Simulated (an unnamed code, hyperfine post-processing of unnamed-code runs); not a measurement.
# A contact shift by hand: 7Li in Li3Fe3NiO8

A spin-polarised calculation (DFT, PBEsol+U, plane-wave PAW, default files (PAW set soft_2), collinear spin, scalar-relativistic; the unnamed code) with all Fe moments parallel (S = 2.5 each) puts a spin density ρ↑ − ρ↓ of 0.05652 e/Å³, counted along the moments, at one Li nucleus (10 Fe through links of 90° (8) and 168 to 175° (6)). Take g = 2, spin-only moments and Θ = 0 K (a pure Curie law); γ/2π of 7Li is 16.5483 MHz/T.

**Task.** Find the contact field, the hyperfine constant and the contact shift at 298 K and 270 K, supposing that the crystal is a paramagnet with these local moments at both.

1. A spin density ρ_s carries a moment density μB ρ_s, and the contact field is B_c = (2μ₀/3) μB ρ_s. For 1 e/Å³ that is 7.769 T, so B_c = 0.4391 T.

2. With H = A S·I summed over the ions, A = γB_c/(2πS) = 16.5483 × 0.4391 / 2.5 = 2.91 MHz.

3. In a field B0 the paramagnet reaches only a fraction of saturation, M/M_sat = g μB (S + 1) B0 / [3 k_B (T − Θ)]. At 298 K this is 5.2595e-03 per tesla, or 6.15 % at 11.7 T.

4. The shift is that fraction of B_c over B0, so B0 drops out: δ = 0.4391 × 5.2595e-03 × 10⁶ = 2310 ppm at 298 K.

5. At 270 K it scales by (298 − Θ)/(270 − Θ) = 1.104, to 2550 ppm.

6. The sign says that the spin at the nucleus is parallel to the Fe moments, as where half-filled orbitals delocalise onto the site. Over this level and the 2 others of the session's ladder with the same moment and an open gap (any hybrids aside), the field runs from 0.404 to 0.439 T. Orbital and pseudocontact parts are not included.

Measured cost of this study's runs, whether or not they are used above (unnamed code, Li3Fe3NiO8, 15 atoms, k-mesh 4×4×4), all on 4 threads of Arm Neoverse V2, shared host:

| run | level | cutoff | runs | wall time |
| --- | --- | --- | --- | --- |
| relaxation of atoms and fields at the nuclei | PBEsol+U, spin-polarised | 420 eV | 1 | 17 s |
| SCF and fields at the nuclei | PBEsol+U, spin-polarised | 420 eV | 2 | 11 to 20 s each |
| SCF and fields at the nuclei | r2SCAN, spin-polarised | 500 eV | 1 | 23 s |
| SCF and fields at the nuclei | LDA+U, spin-polarised | 420 eV | 1 | 9 s |
| SCF and fields at the nuclei (altered settings) | PBEsol+U, spin-polarised | 420 eV | 2 | 10 s each |

[Hosts, paths, dates, database ids (printed as entryN), source tags and the programs' standing remarks are cut or masked in the printed files.]
